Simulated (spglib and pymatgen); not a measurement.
**YbIn$_{2}$Pd: a form to analyse**

Space group Cmcm (No. 63); a = 4.486 Å, b = 10.251 Å, c = 7.958 Å, α = β = γ = 90.00°

| atom | site | symmetry | x | y | z |
|---|---|---|---|---|---|
| Yb | 4c | m2m | 0.0000 | 0.0667 | 0.7500 |
| In | 8f | m.. | 0.0000 | 0.6436 | 0.0528 |
| Pd | 4c | m2m | 0.0000 | 0.2173 | 0.2500 |

**Question.** List the spots of the zero-order Laue zone for the beam along [211].

**Answer.** one of each Friedel pair, out to 0.82 1/Å (kinematic intensities, thin crystal, no double diffraction; above 0.5 % of the strongest):

| hkl | g (1/Å) | d (Å) | I (%) |
|---|---|---|---|
| 1 -1 -1 | 0.274 | 3.652 | 0.6 |
| 0 2 -2 | 0.318 | 3.143 | 2.8 |
| 1 -3 1 | 0.389 | 2.572 | 100 |
| 1 1 -3 | 0.449 | 2.229 | 57 |
| 2 -2 -2 | 0.548 | 1.826 | 0.8 |
| 2 -4 0 | 0.592 | 1.688 | 17 |
| 1 -5 3 | 0.656 | 1.526 | 43 |
| 2 0 -4 | 0.672 | 1.488 | 61 |
| 1 3 -5 | 0.728 | 1.374 | 57 |
| 2 -6 2 | 0.778 | 1.286 | 34 |
| 3 -3 -3 | 0.822 | 1.217 | 8.6 |

Structure: Materials Project mp-20240, relaxed with DFT. By spglib and pymatgen, symprec 0.01 Å.
